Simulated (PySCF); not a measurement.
Gas-phase reaction: 2 GaNH₂ + 2 C₄H₁₀ (n-butane) → 2 Ga(CH₃)₂NH₂ + C₄H₈ (cyclic)

Energies from PySCF, thermal terms from the rigid-rotor harmonic-oscillator model, ideal gas at 1 bar. † marks an energy on the PBE0/def2-TZVP geometry and frequencies. MP2 freezes the core. All species are closed-shell singlets. Ga: all electrons, no relativistic terms. GaNH₂, Ga(CH₃)₂NH₂: computed as isolated molecules; such fragments, hydroxides, amides, oligomers or adducts are transient or little studied in the gas. MP2 isn't extrapolated to the basis-set limit.

M06-2X/def2-TZVP† gives ΔH°(298 K) = -33 kJ.

Task: What do LDA/def2-TZVP†, PBE0/def2-SVP†, MP2/def2-TZVPP† give?

Result: LDA/def2-TZVP†: -55 kJ; PBE0/def2-SVP†: -16 kJ; MP2/def2-TZVPP†: -80 kJ. For scale, ΔH°(298 K) is -33 kJ at this level, -18 kJ at ωB97M-V/def2-TZVP†, and runs from -80 to 59 kJ over the 17 levels computed.
